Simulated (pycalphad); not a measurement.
Computed with pycalphad from the COST 507 light-alloy database (1999), at 1 atm. These are 1990s assessments: newer ones move some temperatures and phases. Amounts are mole fractions of atoms.

**Question.** Give the equilibrium state of Al-0.6Ce (at.%) at 700 K.

**Answer.** fcc, fraction 0.972, with <0.01 Ce at.%; AL11_CEND3L, fraction 0.028, with 21.4 Ce at.%.

**Question.** Give the equilibrium state of Al-0.6Ce (at.%) at 900 K.

**Answer.** 
```
T = 900.00 K, P = 101325 Pa, N = 1 mol of atoms
G = -36992 J/mol, H = 18067 J/mol, S = 61.18 J/(mol K)  (SER reference)
chemical potentials (J/mol): Al -35861, Ce -224227
phase             fraction      x(Al)      x(Ce)
FCC_A1              0.7912     1.0000   1.26e-13
LIQUID              0.2088     0.9713     0.0287
```

Database names, with the compositions (at.%) that they take in these runs: AL11_CEND3L: Al 79 Ce 21. FCC_A1 is fcc.
